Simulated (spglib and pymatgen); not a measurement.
Film: CaPd3O4, Pm-3n (No. 223), a = b = c = 5.7679 Å, α = β = γ = 90.00°.

Substrate: Cu, Fm-3m (No. 225), a = b = c = 3.5774 Å, α = β = γ = 90.00°; face (110).

How well do low-index faces of CaPd3O4 match Cu (110)? Give a small common cell within about 3 % in length and 1 % in angle.

This is not unique; one that fits is lattice matching after Zur and McGill, cells up to 250 Å², about 3 % in length and 1 % in angle, strain as put on the film; geometry alone, chemistry at the interface ignored.

```
film face  film meshes  substrate meshes  area (Å²)  side 1 (Å)  side 2 (Å)  angle (°)  strain 1 (%)  strain 2 (%)
---------  -----------  ----------------  ---------  ----------  ----------  ---------  ------------  ------------
(001)                7                25      226.2       12.65       18.07       82.0          -1.9          -1.0
(110)                2                11       99.5        8.39       11.86       90.0          +2.9          +2.9
(111)                3                20      181.0       14.31       14.53       60.5          +1.3          +2.9
(211)             none                 –          –           –           –          –             –             –
```

Cu: Coordinates from mp-30 of the Materials Project (computed, not measured).

The structure is the DFT-relaxed one (GGA, GGA+U or r2SCAN) of Materials Project entry mp-3315. By spglib and pymatgen, symprec 0.01 Å.
